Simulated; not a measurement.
C3H8O, charge -1, doublet, at the geometry of the source list (a state made from the parent by changing its charge; the spin is typed, not shown lowest) (a gas-phase anion, which may not be bound at this level). Base run: BLYP/pcseg-1.

Geometry (Å):
```xyz
12

C     -1.0771     0.6859    -0.0853
C     -0.0073    -0.3951    -0.2439
C      1.3764     0.1375     0.1095
O     -0.2590    -1.4966     0.6111
H     -0.8550     1.5294    -0.7324
H     -1.1032     1.0288     0.9460
H     -2.0595     0.2972    -0.3489
H     -0.0038    -0.7431    -1.2922
H      1.3830     0.4717     1.1429
H      2.1122    -0.6528    -0.0023
H      1.6388     0.9670    -0.5403
H     -1.1454    -1.8301     0.4359
```
Charge -1, spin multiplicity 2.
Orbitals are unrestricted.
All else is at the program's defaults.
Base energy -194.12887 Eh.

Each row names what was changed in the base input (with any setting that the change needs).

```tsv
change	ΔE vs base (mEh)
base	0.000
forces = on	0.000
fitting.mean_field = cc-pVTZ-JKFIT	-0.239
point_charge = charge:0.5 position_ang:-2.1764, 2.9949, 3.6669	-49.443
final_grid = 14, 28, 59	-0.005
lower_state_search = full	0.000
lower_state_search = off	0.000
nuclear_model = gaussian	0.022
final_grid = 4, 8, 17	-0.080
fitting.mean_field = def2-universal-JKFIT	-0.109
accuracy = high	-0.003
```

A gas-phase anion may not be bound at this level; its values then depend on the basis.
